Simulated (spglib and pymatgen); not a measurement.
Space group P4₂/mnm (No. 136); a = b = 7.176 Å, c = 3.858 Å, α = β = γ = 90.00°

```tsv
atom	site	symmetry	x	y	z
Lu	2b	m.mm	0.0000	0.0000	0.5000
Fe	8i	m..	0.0909	0.3546	0.0000
Ge	4g	m.2m	0.2845	0.2845	0.5000
```

Question: Which reflections appear in the electron diffraction pattern down [211]?

Answer: one of each Friedel pair, out to 0.93 1/Å (kinematic intensities, thin crystal, no double diffraction; above 0.5 % of the strongest):

```tsv
hkl	g (1/Å)	d (Å)	I (%)
0 1 -1	0.294	3.398	14
1 -2 0	0.312	3.209	4.1
1 -1 -1	0.326	3.071	1.9
1 -3 1	0.511	1.956	100
0 2 -2	0.589	1.699	0.5
2 -2 -2	0.651	1.536	50
1 -4 2	0.774	1.292	36
2 -5 1	0.794	1.260	29
2 -1 -3	0.838	1.194	30
3 -5 -1	0.853	1.172	2.3
0 3 -3	0.883	1.133	7.3
3 -6 0	0.935	1.070	17
```

The structure is the DFT-relaxed one (GGA, GGA+U or r2SCAN) of Materials Project entry mp-1104494. By spglib and pymatgen, symprec 0.01 Å.
